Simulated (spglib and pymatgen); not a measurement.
This cell was written in a non-standard basis with a shifted origin.

```
Ti4CoS8
1.0
   -2.64571     5.28089    -3.43692
    3.21341     5.79682    -0.36059
   13.10450     1.83222    -0.47859
Co S Ti
1 8 4
Cartesian
  5.03348   7.97419  -3.21175
  2.97501   7.76600  -1.94705
  3.13612   1.96294  -0.85045
  9.73765   2.90149  -1.03953
  1.69097  10.45431  -3.62184
  9.57654   8.70455  -2.13614
  8.23279  11.38671  -3.88175
  1.83417   4.56167  -2.54176
  8.37599   5.49407  -2.80166
  8.59912   6.87519  -0.85131
  4.11354   3.79230  -2.13528
 15.19838   7.78479  -1.02550
 13.83219  10.51174  -2.80026
```

Question: Find the space group, the conventional cell and the occupied Wyckoff positions.

Answer: Monoclinic, point group 2/m, Pearson symbol mS26; the primitive cell holds 13 atoms. Sites, in one of the equivalent choices of origin:

Space group C2/m (No. 12); a = 11.381 Å, b = 6.834 Å, c = 8.177 Å, α = 90.00°, β = 133.78°, γ = 90.00°

| atom | site | symmetry | x | y | z |
|---|---|---|---|---|---|
| Ti | 4i | m | 0.2569 | 0.0000 | 0.0051 |
| Ti | 4h | 2 | 0.5000 | 0.2418 | 0.5000 |
| Co | 2a | 2/m | 0.0000 | 0.0000 | 0.0000 |
| S | 4i | m | 0.0355 | 0.0000 | 0.3286 |
| S | 4i | m | 0.0443 | 0.5000 | 0.3342 |
| S | 8j | 1 | 0.2067 | 0.2460 | 0.1670 |

Structure: Materials Project mp-1105097, relaxed with DFT. Worked out with spglib and pymatgen to 0.01 Å.
